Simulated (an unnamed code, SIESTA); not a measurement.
Code comparison for Zn2SeS (P1, 4 atoms in the cell)

Self-consistent single point.

```
CELL_PARAMETERS angstrom
      3.90929     0.00000     0.00000
      0.00000     3.90929     0.00000
      0.00000     0.00000     5.52212
ATOMIC_POSITIONS crystal
  Zn 0.51062 0.98869 0.75631
  Zn 0.99391 0.50904 0.23499
  Se 0.00009 0.99796 0.50170
  S  0.49538 0.50431 0.00701
```

Shared settings, as the unnamed code writes them: kpoints.mp_grid.grid = 5 5 4; magnetization.spin_orbit = true; scf.occupations.method = fixed. Potentials and cutoffs stand in the table.

```json
[
 {"code": "SIESTA", "model": "GGA PBEsol with spin-orbit coupling, numerical atomic orbitals TZP, PseudoDojo PBEsol fully relativistic norm-conserving potentials (rewritten from UPF to PSML)", "pressure (GPa)": "–", "largest force (eV/Å)": "0.744", "gap on the mesh (eV)": "1.647", "cutoff": "grid 400 Ry"},
 {"code": "unnamed code", "model": "PBEsol with spin-orbit coupling, PAW files made with PBE", "pressure (GPa)": "-1.01", "largest force (eV/Å)": "0.511", "gap on the mesh (eV)": "1.406", "cutoff": "default"}
]
```

Size of the force on each atom (eV/Å): Sizes of forces hide their directions.

```tsv
code	Zn1	Zn2	Se3	S4
SIESTA	0.744	0.279	0.488	0.557
unnamed code	0.511	0.231	0.368	0.451
```

A dash marks a value that a program does not give, or that is left out as unsure.

Gaps are read on the mesh.

The spread over the programs that give each value: largest force within 0.233 eV/Å; gap on the mesh within 0.241 eV.

SIESTA uses small atom-centred bases, whose incompleteness enters pressures, forces and empty levels differently from a plane-wave cutoff.

The starting cell comes from a database of computed structures (which also holds hypothetical and non-ambient phases and stackings), without a prior relaxation at this level. Its atoms were displaced at random from the sites of space group no. 115.

Keys are those of the unnamed code.
